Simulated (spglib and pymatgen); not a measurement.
# Mn(CuCl2)2: a form to analyse

```yaml
crystal:
  lattice:
    - [3.84713, 0.00000, 0.00000]
    - [0.00000, 5.25555, 3.77813]
    - [0.00000, -5.25555, 3.77813]
  atoms:
    - { symbol: Mn, position: [0.00000, 0.22203, 0.22203] }
    - { symbol: Cu, position: [0.50000, 0.49578, 0.83818] }
    - { symbol: Cu, position: [0.50000, 0.83818, 0.49578] }
    - { symbol: Cl, position: [0.00000, 0.49361, 0.01839] }
    - { symbol: Cl, position: [0.00000, 0.01839, 0.49361] }
    - { symbol: Cl, position: [0.50000, 0.48448, 0.48448] }
    - { symbol: Cl, position: [0.50000, 0.01753, 0.01753] }
```

### Question
Compute the reciprocal basis b1, b2, b3 (a_i·b_j = 2π δ_ij).

### Answer
rows in 1/Å:
```
 1.6332   0.0000   0.0000
 0.0000   0.5978   0.8315
 0.0000  -0.5978   0.8315
```

Zone volume 1.624 Å⁻³.

### Question
Reduce the Γ-centred 10×6×6 Monkhorst–Pack mesh by symmetry and time reversal: how many points are left?

### Answer
78 of 360.

Structure: Materials Project mp-34328, relaxed with DFT. Worked out with spglib and pymatgen to 0.01 Å.
